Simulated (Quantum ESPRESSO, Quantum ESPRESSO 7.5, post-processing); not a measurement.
# Al2Se2, 2 layers, AA' stacking, stepped through the field along the normal

Wanted: a table for Al2Se2, 2 layers, AA' stacking against the field along the normal, and what can be fitted to it.

Calculated with Quantum ESPRESSO 7.5; plane-wave DFT, PBE, GBRV ultrasoft pseudopotentials (geometry by pw.x at PBE-D3(BJ), GBRV ultrasoft).

This is a report of a sequence of runs, with most program output left out.

**1. Set-up**

The cell holds 8 atoms: 4 Se and 4 Al. Its edges and angles: a = 3.806 Å, b = 3.806 Å, c = 29.281 Å, α = 90.0°, β = 90.0°, γ = 120.0°. It derives from Al2Se2. Vacuum lies along c.

Set-up: Cell and atoms are relaxed without a field with a D3(BJ) correction and then held. Sawtooth field with dipole correction, 17 Å of vacuum in the starting cell, Fermi-Dirac smearing of 0.002 Ry; bands along a path at each field.

Members -0.05, 0.1, -0.1, 0.2, -0.2, 0.3 and -0.3 took the same steps and show in the table alone.

**2. Variable-cell relaxation of the reference**

What the set-up leaves free in this member is relaxed.

ref.relax.in reads:

```
&control
  prefix = 'ref.relax'
  outdir = './out'
  pseudo_dir = './pseudo'
  nstep = 80
  forc_conv_thr = 0.0004
  calculation = 'vc-relax'
  etot_conv_thr = 1e-06
/
&system
  ibrav = 0
  nat = 8
  ntyp = 2
  ecutwfc = 50
  ecutrho = 250
  vdw_corr = 'grimme-d3'
  dftd3_version = 4
  occupations = 'smearing'
  smearing = 'fd'
  degauss = 0.004
/
&electrons
  conv_thr = 1e-09
  mixing_beta = 0.4
  electron_maxstep = 120
  mixing_mode = 'plain'
/
&ions
/
&cell
  cell_dofree = '2Dxy'
  press_conv_thr = 0.3
/
ATOMIC_SPECIES
  Se  78.9710  se_pbe_v1.uspp.F.UPF
  Al  26.9815  al_pbe_v1.uspp.F.UPF
CELL_PARAMETERS angstrom
  3.80640000000000 0.00000000000000 0.00000000000000
  -1.90320000000000 3.29643909696509 0.00000000000000
  0.00000000000000 0.00000000000000 29.28082950376456
ATOMIC_POSITIONS crystal
  Se  0.333333333300 0.666666666700 0.290292322453
  Al  0.000000000000 0.000000000000 0.326500564976
  Al  0.000000000000 0.000000000000 0.409148496780
  Se  0.333333333300 0.666666666700 0.445356739303
  Se  0.000000000000 0.000000000000 0.554643260697
  Al  0.333333333300 0.666666666700 0.590851503220
  Al  0.333333333300 0.666666666700 0.673499435024
  Se  0.000000000000 0.000000000000 0.709707677547
K_POINTS automatic
  12 12 1 0 0 0
```

The run is started by

```bash
OMP_NUM_THREADS=1 mpirun -n 4 pw.x -nk 4 -in ref.relax.in > ref.relax.out
```

Wall time 21 min (4 MPI ranks of Arm Neoverse V1, shared host); peak memory 1.4 GiB; 85 min of CPU time.

Step by step (22 of 26):

```csv
step,energy less that of the first step (eV),largest force (eV/Å),volume (Å³)
1,0.0000,0.6174,367.40
2,-0.0446,0.5928,367.43
3,-0.0823,0.5469,367.42
5,-0.1767,0.3419,366.71
6,-0.2178,0.1518,365.32
7,-0.2282,0.1299,363.65
8,-0.2330,0.1323,362.20
9,-0.2384,0.1257,360.50
11,-0.2498,0.0730,354.61
12,-0.2506,0.0603,354.46
13,-0.2516,0.0684,354.46
14,-0.2534,0.0811,354.48
15,-0.2561,0.0966,354.50
16,-0.2601,0.1137,354.51
18,-0.2727,0.1391,354.46
19,-0.2802,0.1327,354.36
20,-0.2865,0.0936,354.13
21,-0.2879,0.0587,354.02
22,-0.2884,0.0260,353.93
24,-0.2888,0.0060,353.84
25,-0.2888,0.0035,353.85
26,-0.2887,0.0034,353.85
```

```csv
cell as run,before,after,change
a (Å),3.806,3.736,-1.9 %
b (Å),3.806,3.736,-1.9 %
```

The atoms that moved most (Å, along periodic axes as changes of fractional coordinates times the final cell, across vacuum about the mean position):

```csv
atom,dx,dy,dz,length
Se8,0.000,0.000,0.416,0.416
Se1,0.000,0.000,-0.416,0.416
Al7,0.000,0.000,0.301,0.301
Al2,0.000,0.000,-0.301,0.301
Al3,0.000,0.000,-0.160,0.160
Al6,0.000,0.000,0.160,0.160
Se5,0.000,0.000,0.048,0.048
Se4,0.000,0.000,-0.048,0.048
```

 The last row is no step: it is a fresh SCF in the final cell with a new plane-wave basis, +0 meV from the row before.

Numbers from this step:

```
free energy  : -2745.6203 eV
Fermi energy : 0.777 eV
```

**3. SCF with pw.x, 0 V/Å**

The self-consistent run of this member.

Level of this step: plane-wave DFT, PBE, GBRV ultrasoft pseudopotentials (Quantum ESPRESSO 7.5).

m0.scf.in reads:

```
&control
  prefix = 'm0.scf'
  outdir = './out'
  pseudo_dir = './pseudo'
  calculation = 'scf'
  tprnfor = .true.
  tefield = .true.
  dipfield = .true.
/
&system
  ibrav = 0
  nat = 8
  ntyp = 2
  ecutwfc = 40
  ecutrho = 200
  occupations = 'smearing'
  smearing = 'fd'
  degauss = 0.002
  edir = 3
  emaxpos = 0.97
  eopreg = 0.04
  eamp = 0.0
  nbnd = 24
/
&electrons
  conv_thr = 1e-09
  mixing_beta = 0.4
  electron_maxstep = 120
  mixing_mode = 'plain'
/
ATOMIC_SPECIES
  Se  78.9710  se_pbe_v1.uspp.F.UPF
  Al  26.9815  al_pbe_v1.uspp.F.UPF
CELL_PARAMETERS angstrom
  3.73551650400000 0.00000000000000 0.00000000000000
  -1.86775825200000 3.23505218900000 0.00000000000000
  0.00000000000000 0.00000000000000 29.28082950400000
ATOMIC_POSITIONS crystal
  Se  0.333333333300 0.666666666700 0.276100432300
  Al  0.000000000000 0.000000000000 0.316213659100
  Al  0.000000000000 0.000000000000 0.403675231100
  Se  0.333333333300 0.666666666700 0.443715793200
  Se  0.000000000000 0.000000000000 0.556284206800
  Al  0.333333333300 0.666666666700 0.596324768900
  Al  0.333333333300 0.666666666700 0.683786340900
  Se  0.000000000000 0.000000000000 0.723899567700
K_POINTS automatic
  6 6 1 0 0 0
```

The run is started by

```bash
OMP_NUM_THREADS=1 mpirun -n 4 pw.x -nk 2 -in m0.scf.in > m0.scf.out
```

Elapsed: 44 s, on 4 MPI ranks; peak memory 0.69 GiB; 2.9 min of CPU time.

Numbers from this step:

| Item | Value |
| --- | --- |
| free energy | -2743.6741 eV |
| Fermi energy | 0.6986 eV |
| dipole along the normal | 0 e·Å |
| valence top, on the run's zero | -0.09022 eV |
| conduction bottom, on the run's zero | 1.562 eV |
| gap by band count | 1.652 eV |

**4. Electrostatic potential, 0 V/Å**

plot_num = 11 writes the bare and Hartree potential, from which vacuum levels or, in a crystal, the mean potential are read.

m0.pot.in reads:

```
&inputpp
  prefix = 'm0.scf'
  outdir = './out'
  filplot = 'm0.pot.dat'
  plot_num = 11
/
```

The run is started by

```bash
OMP_NUM_THREADS=1 mpirun -n 4 pp.x -in m0.pot.in > m0.pot.out
```

Wall time 1 s (4 MPI ranks); peak memory 0.12 GiB.

Numbers from this step:

| Property | Result |
| --- | --- |
| slope of the potential above | 5.53e-5 eV/Å |
| upper vacuum line continued to the top atoms, over the valence top | 5.613 eV |
| slope of the potential below | -3.32e-5 eV/Å |
| lower vacuum line continued to the bottom atoms, over the valence top | 5.613 eV |
| vacuum level at the upper face over the valence top of the mesh | 5.613 eV |
| vacuum level at the lower face over the valence top of the mesh | 5.614 eV |

Electrostatic potential energy of an electron, with the sawtooth; zero at the highest filled level of the SCF mesh. Table of potential energy, planar mean by z:

z (Å), potential energy, planar mean (eV) and a bar from the least value:
```
        0        5.6 ##############################
        1        5.6 ##############################
        2        5.6 ##############################
        3        5.6 ##############################
        4        5.6 ##############################
        5        5.6 ##############################
        6        5.5 ##############################
        7        3.8 ###########################
        8      -11.7 #
        9       -7.2 #########
       10        0.2 #####################
       11        0.9 ######################
       12       -7.4 ########
       13      -12.4 
       14        3.3 ##########################
       15        4.5 ############################
       16       -8.7 ######
       17       -7.2 #########
       18       -2.2 #################
       19        2.2 ########################
       20       -7.2 #########
       21      -11.9 #
       22        1.6 #######################
       23        5.4 ##############################
       24        5.6 ##############################
       25        5.6 ##############################
       26        5.6 ##############################
       27        5.6 ##############################
       28        5.6 ##############################
       29        5.6 ##############################
```

**5. Band structure, 0 V/Å**

Bands along a path place the edges.

m0.bands.in, as its differences from the input of step 3:

```diff
@@ -1,7 +1,6 @@
 &control
-  prefix = 'm0.scf'
+  prefix = 'm0.bands'
   outdir = './out'
   pseudo_dir = './pseudo'
-  calculation = 'scf'
-  tprnfor = .true.
+  calculation = 'bands'
   tefield = .true.
@@ -25,6 +24,6 @@
 &electrons
-  conv_thr = 1e-09
+  conv_thr = 1e-07
   mixing_beta = 0.4
   electron_maxstep = 120
-  mixing_mode = 'plain'
+  mixing_mode = 'local-TF'
 /
@@ -46,3 +45,7 @@
   Se  0.000000000000 0.000000000000 0.723899567700
-K_POINTS automatic
-  6 6 1 0 0 0
+K_POINTS crystal_b
+4
+  0.0000000000 0.0000000000 0.0000000000 10
+  0.5000000000 0.0000000000 0.0000000000 10
+  0.3333333333 0.3333333333 0.0000000000 10
+  0.0000000000 0.0000000000 0.0000000000 1
```

The run is started by

```bash
cp -r out/m0.scf.save out/m0.bands.save
cp out/m0.scf.xml out/m0.bands.xml
OMP_NUM_THREADS=1 mpirun -n 4 pw.x -nk 4 -in m0.bands.in > m0.bands.out
```

Elapsed: 57 s, on 4 MPI ranks; peak memory 0.45 GiB; 3.8 min of CPU time.

This step gave:

* valence top, on the run's zero: -0.06814 eV
* gap by band count: 1.630 eV

Band numbers count within the set of bands kept for display. The electronic bands at the labelled points (eV, zero at the highest filled level of the SCF mesh; v1 is the highest filled band, c1 the lowest empty one):

```csv
point,v4,v3,v2,v1,c1,c2,c3,c4
Γ,-0.86,-0.86,-0.72,-0.03,2.61,2.98,3.36,3.43
halfway,-1.53,-1.48,-0.40,-0.16,2.62,2.81,3.62,3.65
M,-1.96,-1.84,-1.35,-1.15,1.65,1.92,2.74,2.98
halfway,-1.92,-1.74,-1.27,-1.09,2.09,2.12,3.46,3.78
K,-1.76,-1.76,-1.19,-1.19,1.72,1.91,3.79,3.79
halfway,-2.07,-2.06,-0.38,-0.25,3.05,3.18,4.12,4.30
Γ,-0.86,-0.86,-0.72,-0.03,2.61,2.98,3.36,3.43
```

Along this path the valence top lies between K and Γ and the conduction bottom at M.

**6. SCF with pw.x, 0.05 V/Å**

m1.scf.in, as its differences from the input of step 3:

```diff
@@ -1,3 +1,3 @@
 &control
-  prefix = 'm0.scf'
+  prefix = 'm1.scf'
   outdir = './out'
@@ -21,3 +21,3 @@
   eopreg = 0.04
-  eamp = 0.0
+  eamp = 0.00097235
   nbnd = 24
@@ -29,2 +29,3 @@
   mixing_mode = 'plain'
+  startingpot = 'file'
 /
```

The run is started by

```bash
cp -r out/m0.scf.save out/m1.scf.save
OMP_NUM_THREADS=1 mpirun -n 4 pw.x -nk 2 -in m1.scf.in > m1.scf.out
```

Run time: 39 s. Hardware: 4 MPI ranks; peak memory 0.76 GiB; 2.6 min of CPU time.

Numbers from this step:

| Quantity | Value |
| --- | --- |
| free energy | -2743.6752 eV |
| Fermi energy | 0.716 eV |
| dipole along the normal | 0.04501 e·Å |
| valence top, on the run's zero | -0.07940 eV |
| conduction bottom, on the run's zero | 1.565 eV |
| gap by band count | 1.644 eV |

**7. Self-consistent run, 0.4 V/Å**

m9.scf.in, as its differences from the input of step 6:

```diff
@@ -1,3 +1,3 @@
 &control
-  prefix = 'm1.scf'
+  prefix = 'm9.scf'
   outdir = './out'
@@ -21,3 +21,3 @@
   eopreg = 0.04
-  eamp = 0.00097235
+  eamp = 0.00777876
   nbnd = 24
```

The run is started by

```bash
cp -r out/m0.scf.save out/m9.scf.save
OMP_NUM_THREADS=1 mpirun -n 4 pw.x -nk 2 -in m9.scf.in > m9.scf.out
```

Run time: 85 s. Hardware: 4 MPI ranks; peak memory 0.48 GiB.

This step gave:

| Quantity | Value |
| --- | --- |
| free energy | -2743.7461 eV |
| Fermi energy | 0.7807 eV |
| dipole along the normal | 0.3605 e·Å |
| valence top, on the run's zero | 0.1133 eV |
| conduction bottom, on the run's zero | 1.430 eV |
| gap by band count | 1.317 eV |

**8. Ground state, -0.4 V/Å**

m10.scf.in, as its differences from the input of step 7:

```diff
@@ -1,3 +1,3 @@
 &control
-  prefix = 'm9.scf'
+  prefix = 'm10.scf'
   outdir = './out'
@@ -21,3 +21,3 @@
   eopreg = 0.04
-  eamp = 0.00777876
+  eamp = -0.00777876
   nbnd = 24
```

The run is started by

```bash
cp -r out/m0.scf.save out/m10.scf.save
OMP_NUM_THREADS=1 mpirun -n 4 pw.x -nk 2 -in m10.scf.in > m10.scf.out
```

The job ended after 86 s (4 MPI ranks; peak memory 0.76 GiB; 5.8 min of CPU time).

Read from the output:

```
Fermi energy                         : 0.6531 eV
dipole along the normal              : -0.3605 e·Å
valence top, on the run's zero       : -0.01311 eV
conduction bottom, on the run's zero : 1.303 eV
```

**9. The series side by side**

The series in one table, energies over the lowest:

```csv
the field along the normal,dipole (e Å),gap along the path (eV),"upper vacuum line at the top atoms, over the zero (eV)","lower vacuum line at the bottom atoms, over the zero (eV)",energy (eV)
-0.4 V/Å,-0.3605,1.311,5.556,5.404,0.0000
-0.3 V/Å,-0.2702,1.427,5.585,5.474,0.0315
-0.2 V/Å,-0.18,1.528,5.609,5.536,0.0540
-0.1 V/Å,-0.09009,1.602,5.621,5.583,0.0675
-0.05 V/Å,-0.04501,1.623,5.62,5.601,0.0709
0 V/Å,0,1.63,5.613,5.613,0.0720
0.05 V/Å,0.04501,1.623,5.601,5.62,0.0709
0.1 V/Å,0.09009,1.602,5.583,5.621,0.0675
0.2 V/Å,0.18,1.528,5.536,5.609,0.0540
0.3 V/Å,0.2702,1.427,5.474,5.585,0.0315
0.4 V/Å,0.3605,1.311,5.404,5.556,0.0000
```

**10. A check by hand**

4πα/A = 180.95 × 0.9007 e Å²/V / 12.085 Å² = 13.49 Å.

In linear response the energy changes by −(p₀ + p)E/2: at 0.2 V/Å, −(0.0000 + 0.1800) × 0.2/2 = -0.0180 eV; the runs give -0.0180 eV.

**11. Outcome**

* 4πα/A from the weak fields: 13.49 Å
* gap along the path, at -0.4 V/Å and at 0.4 V/Å: 1.31, 1.31 eV
* upper vacuum line at the top atoms, over the zero, at -0.4 V/Å and at 0.4 V/Å: 5.56, 5.40 eV
* lower vacuum line at the bottom atoms, over the zero, at -0.4 V/Å and at 0.4 V/Å: 5.40, 5.56 eV

**Reading.** The series holds 11 members; 4πα/A from the weak fields: 13.49 Å (PBE, GBRV ultrasoft). The strongest fields leave the weak-field line by 0.0 % of the induced dipole. From -0.4 V/Å to 0.4 V/Å the gap along the path goes from 1.31 to 1.31 eV by way of 1.63 at 0 V/Å. From -0.4 V/Å to 0.4 V/Å the upper vacuum line at the top atoms, over the zero goes from 5.56 to 5.40 eV by way of 5.62 at -0.1 V/Å. From -0.4 V/Å to 0.4 V/Å the lower vacuum line at the bottom atoms, over the zero goes from 5.40 to 5.56 eV by way of 5.62 at 0.1 V/Å. Ions are held; semilocal gaps are too small; in strong fields empty levels can belong to the vacuum; one stacking.

[Logs are printed without paths, hosts, clocks, repeated set-up lines and the standing remarks that a program may print on its own settings, such as how far it seeks lower states.]

[Hosts, paths, dates, database ids (printed as entryN), source tags and the programs' standing remarks are cut or masked in the printed files.]

[Maps of the electrostatic potential energy from the unnamed code leave out the sawtooth potential of an applied field or a dipole correction, so their vacuum need not be flat; planar profiles and work functions include it.]
